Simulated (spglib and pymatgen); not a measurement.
Nd3PbN in Pm-3m

Space group Pm-3m (No. 221); a = 5.0201 Å, b = 5.0201 Å, c = 5.0201 Å, α = 90.00°, β = 90.00°, γ = 90.00°

```csv
atom,site,symmetry,x,y,z
Nd,3c,4/mm.m,0.0000,0.5000,0.5000
Pb,1a,m-3m,0.0000,0.0000,0.0000
N,1b,m-3m,0.5000,0.5000,0.5000
```

In a 2×2×2 supercell of the conventional cell, repeated periodically, the Pb atom at (0.0000, 0.0000, 0.0000) of the first cell is removed; no atom relaxes.

Q: Give the symmetry of the changed crystal and its independent sites.

A: Cubic, point group m-3m (order 48, from 48), Pearson symbol cP39. Sites in one of the equivalent settings:

Space group Pm-3m (No. 221); a = b = c = 10.040 Å, α = β = γ = 90.00°

```json
[
 {"atom": "Nd", "site": "12i", "symmetry": "m.m2", "x": "0.0000", "y": "0.2500", "z": "0.2500"},
 {"atom": "Nd", "site": "12j", "symmetry": "m.m2", "x": "0.2500", "y": "0.2500", "z": "0.5000"},
 {"atom": "Pb", "site": "3d", "symmetry": "4/mm.m", "x": "0.0000", "y": "0.0000", "z": "0.5000"},
 {"atom": "Pb", "site": "3c", "symmetry": "4/mm.m", "x": "0.0000", "y": "0.5000", "z": "0.5000"},
 {"atom": "Pb", "site": "1b", "symmetry": "m-3m", "x": "0.5000", "y": "0.5000", "z": "0.5000"},
 {"atom": "N", "site": "8g", "symmetry": ".3m", "x": "0.2500", "y": "0.2500", "z": "0.2500"}
]
```

Structure: Materials Project mp-1094101, relaxed with DFT. Analysis: spglib and pymatgen, 0.01 Å.
